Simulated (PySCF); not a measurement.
Gas-phase reaction: Al(CH₃)₃ + 2 C₂F₅ ⇌ AlCH₃ + 2 CH₂ + 2 C₂HF₅

Computed with PySCF and rigid-rotor harmonic-oscillator thermochemistry at 1 bar. † marks an energy on the PBE0/def2-TZVP geometry and frequencies; other levels use their own. MP2 and CCSD(T) freeze the core. 6-31G* has spherical d functions here. Open shells (unrestricted): C₂F₅ (multiplicity 2), CH₂ (multiplicity 3); the rest are closed-shell singlets. B3LYP is the form with VWN-RPA correlation. Methyl groups turn as free rotors in Al(CH₃)₃. C₂F₅, AlCH₃: computed as isolated molecules; such fragments, hydroxides, amides, oligomers or adducts are transient or little studied in the gas. MP2 isn't extrapolated to the basis-set limit; its ΔH°(298 K) is 565.8 kJ in def2-SVP and 591.9 kJ in def2-TZVPP. CCSD(T) isn't extrapolated to the basis-set limit. The harmonic model lacks anharmonicity and excited electronic states, which grow with temperature; levels with a mode under 35 cm⁻¹ are left out. Internal rotation in C₂F₅, C₂HF₅ is treated as a harmonic vibration of one conformer, which makes the entropy rough.

ΔH° and ΔS° at 298 K: B3LYP/6-31G* 600 kJ, 267 J/K; CCSD(T)/def2-SVP† 540 kJ, 268 J/K; HF/def2-TZVP† 388 kJ, 268 J/K; MP2/def2-SVP† 566 kJ, 268 J/K.

Task: With the heat capacities included, give log10 K (1 bar) at 600, 1000, 1600, 2000, 2500 K from B3LYP/6-31G*, CCSD(T)/def2-SVP†, HF/def2-TZVP†, MP2/def2-SVP†.

Result: 
```tsv
T (K)	B3LYP/6-31G*	CCSD(T)/def2-SVP†	HF/def2-TZVP†	MP2/def2-SVP†
600	-38.2	-32.9	-19.8	-35.2
1000	-17.4	-14.2	-6.3	-15.6
1600	-5.8	-3.8	1.1	-4.7
2000	-2.0	-0.4	3.6	-1.1
2500	1.0	2.3	5.4	1.7
```
